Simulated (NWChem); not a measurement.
Molecule: C₃H₅BO₂; SMILES O=C1B(C)CO1

```xyz
11

C      0.7261    -2.1527     0.0028
B     -0.0014    -0.7929    -0.0369
C     -1.4754    -0.2070    -0.0149
O     -0.9289     1.1694     0.0210
C      0.4173     0.7816    -0.0093
O      1.3536     1.5401    -0.0068
H      1.7022    -2.1334    -0.5230
H      0.9797    -2.3119     1.0802
H      0.1244    -3.0245    -0.3190
H     -2.1027    -0.3628    -0.9198
H     -2.1022    -0.4106     0.8805
```
Atoms are numbered in this order, from 1.

Results from NWChem. Pople sets run with spherical d functions. Medium grid unless said otherwise, to which SCAN and Minnesota functionals are sensitive. Structure relaxed at the PBE-D3(BJ)/def2-SVP level. Hybrids' shares of exact exchange are those that their runs print; pure functionals count as 0. The functionals differ in more than this share.

| row | share of exact exchange | highest occupied level (eV) |
|---|---|---|
| PBE/6-31G* | 0.00 | -5.64 |
| RPBE/6-31G* | 0.00 | -5.58 |
| B3LYP/6-31G* | 0.20 | -6.99 |
| PW6B95/6-31G* | 0.28 | -7.42 |
| M06-2X/6-31G* | 0.54 | withheld |

Fit a straight line of the last column on the one before it, predict the withheld value, and compare with the run.


1. Means of the 4 shown rows: x = 0.120, y = -6.408. Slope Σ(x − x̄)(y − ȳ)/Σ(x − x̄)² = -0.4000/0.06080 = -6.579; intercept -5.618.
2. The shown rows scatter about the line by 0.041 (root mean square); the largest residual is -0.06, at B3LYP/6-31G*.
3. At x = 0.54 (M06-2X/6-31G*; beyond the shown range) the line gives -9.17.
4. The run gives -8.84, +0.33 from the line, 8.1 times the scatter.
